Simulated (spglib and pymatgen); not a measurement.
Space group C2/m (No. 12); a = 5.819 Å, b = 9.755 Å, c = 5.999 Å, α = γ = 90.00°, β = 90.49°

```csv
atom,site,symmetry,x,y,z
Li,8j,1,0.3605,0.3245,0.1263
Ca,4h,2,0.5000,0.1848,0.5000
Ca,2b,2/m,0.0000,0.5000,0.0000
Si,4i,m,0.1190,0.0000,0.3308
N,8j,1,0.2156,0.1493,0.2092
N,4i,m,0.1925,0.0000,0.6329
```

Problem. Generate every atomic position in the conventional cell.

Solution. 30 atoms, in fractional coordinates:

```
atom       x       y       z
----  ------  ------  ------
Li    0.1395  0.1755  0.8737
Li    0.1395  0.8245  0.8737
Li    0.3605  0.3245  0.1263
Li    0.3605  0.6755  0.1263
Li    0.6395  0.3245  0.8737
Li    0.6395  0.6755  0.8737
Li    0.8605  0.1755  0.1263
Li    0.8605  0.8245  0.1263
Ca    0.0000  0.3152  0.5000
Ca    0.0000  0.6848  0.5000
Ca    0.5000  0.1848  0.5000
Ca    0.5000  0.8152  0.5000
Ca    0.0000  0.5000  0.0000
Ca    0.5000  0.0000  0.0000
Si    0.1190  0.0000  0.3308
Si    0.3810  0.5000  0.6692
Si    0.6190  0.5000  0.3308
Si    0.8810  0.0000  0.6692
N     0.2156  0.1493  0.2092
N     0.2156  0.8507  0.2092
N     0.2844  0.3507  0.7908
N     0.2844  0.6493  0.7908
N     0.7156  0.3507  0.2092
N     0.7156  0.6493  0.2092
N     0.7844  0.1493  0.7908
N     0.7844  0.8507  0.7908
N     0.1925  0.0000  0.6329
N     0.3075  0.5000  0.3671
N     0.6925  0.5000  0.6329
N     0.8075  0.0000  0.3671
```

Structure: Materials Project mp-567219, relaxed with DFT. (spglib and pymatgen; tolerance 0.01 Å.)
